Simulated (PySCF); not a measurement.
The scaffold formyl-X carries different groups X. All species are isolated molecules in the gas phase. One relaxed conformer stands for each flexible species; it need not be the lowest. Strings in code marks are SMILES.

Computed with M06-2X/def2-TZVP // B3LYP-D3(BJ)/def2-TZVP (PySCF). All candidates: neutral, multiplicity 1. Excitations are Tamm–Dancoff values on a coarser integration grid. The basis has no diffuse functions, so Rydberg states are missing or too high.

LUMO: -0.39 eV
HOMO–LUMO gap: 8.04 eV
T1 excitation (TDA): 2.57 eV

Problem. Say which member has these values.
A. `O=CB(O)O`
B. `O=[CH][GeH3]`
C. `N#CCC=O`
D. `[C-]#[N+]C=O`

Solution. B, `O=[CH][GeH3]`. The others give `O=CB(O)O`: -0.91 eV, 8.16 eV, 2.52 eV; `[C-]#[N+]C=O`: -1.53 eV, 9.26 eV, 3.89 eV; `N#CCC=O`: -0.56 eV, 9.42 eV, 3.64 eV
